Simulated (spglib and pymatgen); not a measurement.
Space group C2/m (No. 12); a = 7.453 Å, b = 10.339 Å, c = 3.933 Å, α = γ = 90.00°, β = 90.27°

```json
[
 {"atom": "Ba", "site": "4e", "symmetry": "-1", "x": "0.2500", "y": "0.2500", "z": "0.0000"},
 {"atom": "Au", "site": "2c", "symmetry": "2/m", "x": "0.5000", "y": "0.5000", "z": "0.5000"},
 {"atom": "Au", "site": "2d", "symmetry": "2/m", "x": "0.0000", "y": "0.5000", "z": "0.5000"},
 {"atom": "O", "site": "4i", "symmetry": "m", "x": "0.2468", "y": "0.0000", "z": "0.2718"},
 {"atom": "O", "site": "4h", "symmetry": "2", "x": "0.5000", "y": "0.1989", "z": "0.5000"}
]
```

### Question
Compute the powder pattern for Cu Kα radiation (λ = 1.54184 Å).

### Answer
Simulated powder pattern, Cu Kα, λ = 1.54184 Å (kinematic, ideal powder, no thermal factors, no anomalous dispersion; the 30 strongest lines at most, above 1 %, up to 2θ = 90°):

```tsv
2θ (°)	I/Imax (%)	hkl
17.15	7.3	(020)
22.61	6.3	(001)
28.52	100	(021)
29.55	80	(220)
33.04	40	(-2 0 1)
33.20	40	(201)
34.71	37	(040)
46.17	15	(002)
48.67	25	(-2 4 1)
48.79	25	(241)
48.88	15	(400)
55.67	17	(-2 2 2)
55.88	17	(222)
57.47	15	(-4 2 1)
57.67	14	(421)
58.48	15	(061)
59.03	13	(042)
59.06	13	(260)
61.33	14	(440)
74.71	6.5	(023)
77.99	7.0	(-2 6 2)
78.16	6.9	(262)
79.33	5.4	(620)
79.52	6.3	(-4 6 1)
79.69	6.2	(461)
79.91	5.8	(-4 4 2)
80.26	5.7	(442)
82.73	5.2	(-2 8 1)
82.81	5.2	(281)
87.31	5.2	(-2 4 3)
```

Structure: Materials Project mp-997009, relaxed with DFT. Analysis: spglib and pymatgen, 0.01 Å.
